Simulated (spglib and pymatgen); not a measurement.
**BaLaCuS3 in Pnma**

Space group Pnma (No. 62); a = 11.353 Å, b = 4.258 Å, c = 11.893 Å, α = 90.00°, β = 90.00°, γ = 90.00°

| atom | site | symmetry | x | y | z |
|---|---|---|---|---|---|
| Ba | 4c | .m. | 0.1833 | 0.7500 | 0.4922 |
| La | 4c | .m. | 0.4896 | 0.2500 | 0.3180 |
| Cu | 4c | .m. | 0.2479 | 0.2500 | 0.7084 |
| S | 4c | .m. | 0.0512 | 0.2500 | 0.6514 |
| S | 4c | .m. | 0.1106 | 0.7500 | 0.0602 |
| S | 4c | .m. | 0.2251 | 0.2500 | 0.2958 |

Do the factor-group analysis of the Γ-point phonons.

Point group mmm, 24 atoms in the primitive cell, 72 modes. Γ = 12Ag + 6B1g + 12B2g + 6B3g + 6Au + 12B1u + 6B2u + 12B3u. Acoustic: B1u + B2u + B3u. IR active: 11B1u + 5B2u + 11B3u. Raman active: 12Ag + 6B1g + 12B2g + 6B3g. Silent: 6Au. (Labels as in phonopy's character tables, standard setting.)

The structure is the DFT-relaxed one (GGA, GGA+U or r2SCAN) of Materials Project entry mp-18079. Worked out with spglib and pymatgen to 0.01 Å.
